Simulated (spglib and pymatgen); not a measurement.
The cell below is in an arbitrary setting: basis, origin, orientation and order of atoms are not standard.

```
ErCuGe
1.0
    2.10559     3.64699    -7.08987
    4.21118     0.00000    -7.08987
   -2.10559     3.64699    -7.08987
Cu Er Ge
2 2 2
Direct
  0.70431   0.38672   0.27401
  0.20431   0.55339   0.10734
  0.91386   0.51050   0.73112
  0.41386   0.01050   0.23112
  0.63686   0.12084   0.67479
  0.13686   0.95417   0.84146
```

Problem. Reduce this cell to its standard setting and name the space group.

Solution. Hexagonal, point group 6mm, Pearson symbol hP6; the primitive cell holds 6 atoms. Sites, in one of the equivalent choices of origin:

Space group P6₃mc (No. 186); a = b = 4.211 Å, c = 7.090 Å, α = β = 90.00°, γ = 120.00°

```tsv
atom	site	symmetry	x	y	z
Er	2a	3m.	0.0000	0.0000	0.2377
Cu	2b	3m.	0.3333	0.6667	0.0281
Ge	2b	3m.	0.3333	0.6667	0.4607
```

The structure is the DFT-relaxed one (GGA, GGA+U or r2SCAN) of Materials Project entry mp-9390. Worked out with spglib and pymatgen to 0.01 Å.
